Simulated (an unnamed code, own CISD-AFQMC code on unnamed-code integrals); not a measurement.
HB, SMILES `[BH]` (excited triplet) (charge 0, multiplicity 3). This triplet is an excited state, 1.33 eV above the relaxed singlet at the level composite: frozen-core CCSD(T) with HF/cc-pV5Z and the correlation energy extrapolated as X^-3 from cc-pVQZ and cc-pV5Z, plus full CI minus CCSD(T) in cc-pVDZ // B3LYP-D3(BJ)/def2-TZVP (unnamed code).

Cartesian coordinates (Å):
SMILES: [BH]
```xyz
2

B      0.5960     0.0000     0.0000
H     -0.5960     0.0000     0.0000
```
Charge 0, spin multiplicity 3.

Frozen-core correlation energies in cc-pVDZ at a geometry from B3LYP-D3(BJ)/def2-TZVP, on an HF energy of -25.11174 Ha (<S^2> = 2.00). Wave-function levels are from the unnamed code, the walk from an own CISD-AFQMC code on the unnamed code integrals (time step 0.005/Ha, trial state from CCSD amplitudes, largest double 0.05).

```json
[
 {"level": "MP2", "correlation energy (mHa)": "-40.1"},
 {"level": "CCSD", "correlation energy (mHa)": "-54.6"},
 {"level": "CCSD(T)", "correlation energy (mHa)": "-55.4"},
 {"level": "CCSDT(Q)", "correlation energy (mHa)": "-55.7"}
]
```

Question: What correlation energy does phaseless AFQMC give, and where does it lie among these levels?

Answer: -55.6 ± 0.0 mHa (one standard error). AFQMC minus each level: MP2 -15.5 mHa, CCSD -1.1 mHa, CCSD(T) -0.3 mHa, CCSDT(Q) +0.1 mHa.
